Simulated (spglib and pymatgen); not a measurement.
## Ho₂Si₃Pd in P6₃/mmc

```cif
data_Ho8Pd4Si12
_chemical_formula_sum 'Ho8 Si12 Pd4'
_space_group_name_H-M_alt 'P63/mmc'
_space_group_IT_number 194
_space_group_name_Hall '-P 6c 2c'
_cell_length_a 8.20805
_cell_length_b 8.20805
_cell_length_c 7.82592
_cell_angle_alpha 90.000
_cell_angle_beta 90.000
_cell_angle_gamma 120.000
loop_
_atom_site_label
_atom_site_type_symbol
_atom_site_symmetry_multiplicity
_atom_site_Wyckoff_symbol
_atom_site_fract_x
_atom_site_fract_y
_atom_site_fract_z
_atom_site_occupancy
Ho1 Ho 6 h 0.51233 0.02465 0.25000 1
Ho2 Ho 2 b 0.00000 0.00000 0.25000 1
Si1 Si 12 k 0.16555 0.33109 0.00350 1
Pd1 Pd 4 f 0.33333 0.66667 0.04418 1
```

Question: What layers does a cut along (001) meet, and what is the surface unit cell?

Answer: Surface mesh 8.208 Å × 8.208 Å, angle 120.0°, area 58.35 Å². The stacking repeats (up to a lateral shift) every 7.826 Å. Layers (atoms within 0.1 Å grouped), per mesh:

| layer | height (Å) | atoms | gap to next (Å) |
|---|---|---|---|
| 1 | 0.00 | Ho4 | 1.61 |
| 2 | 1.61 | Pd | 0.35 |
| 3 | 1.96 | Si6 | 0.35 |
| 4 | 2.30 | Pd | 1.61 |
| 5 | 3.91 | Ho4 | 1.61 |
| 6 | 5.52 | Pd | 0.35 |
| 7 | 5.87 | Si6 | 0.35 |
| 8 | 6.22 | Pd | 1.61 |

Structure: Materials Project mp-1212362, relaxed with DFT. Analysis: spglib and pymatgen, 0.01 Å.
